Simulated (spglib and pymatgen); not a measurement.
DyHg$_{2}$ in P6/mmm

Space group P6/mmm (No. 191); a = 4.8859 Å, b = 4.8859 Å, c = 3.4470 Å, α = 90.00°, β = 90.00°, γ = 120.00°

```tsv
atom	site	symmetry	x	y	z
Dy	1a	6/mmm	0.0000	0.0000	0.0000
Hg	2d	-6m2	0.3333	0.6667	0.5000
```

In a 2×2×2 supercell of the conventional cell, repeated periodically, the Hg atom at (0.3333, 0.6667, 0.5000) of the first cell is removed; no atom relaxes.

Question: Which space group has the crystal after this change?

Answer: Hexagonal, point group -6m2 (order 12, from 24), Pearson symbol hP23. (No energy is implied.) Sites in one of the equivalent settings:

Space group P-6m2 (No. 187); a = b = 9.7718 Å, c = 6.8940 Å, α = β = 90.00°, γ = 120.00°

```json
[
 {"atom": "Dy", "site": "6n", "symmetry": ".m.", "x": "0.3333", "y": "0.1667", "z": "0.2500"},
 {"atom": "Dy", "site": "2h", "symmetry": "3m.", "x": "0.3333", "y": "0.6667", "z": "0.2500"},
 {"atom": "Hg", "site": "1b", "symmetry": "-6m2", "x": "0.0000", "y": "0.0000", "z": "0.5000"},
 {"atom": "Hg", "site": "3j", "symmetry": "mm2", "x": "0.0000", "y": "0.5000", "z": "0.0000"},
 {"atom": "Hg", "site": "3k", "symmetry": "mm2", "x": "0.5000", "y": "0.5000", "z": "0.5000"},
 {"atom": "Hg", "site": "3j", "symmetry": "mm2", "x": "0.1667", "y": "0.3333", "z": "0.0000"},
 {"atom": "Hg", "site": "3k", "symmetry": "mm2", "x": "0.1667", "y": "0.3333", "z": "0.5000"},
 {"atom": "Hg", "site": "1e", "symmetry": "-6m2", "x": "0.6667", "y": "0.3333", "z": "0.0000"},
 {"atom": "Hg", "site": "1f", "symmetry": "-6m2", "x": "0.6667", "y": "0.3333", "z": "0.5000"}
]
```

Structure: Materials Project mp-11367, relaxed with DFT. Analysis: spglib and pymatgen, 0.01 Å.
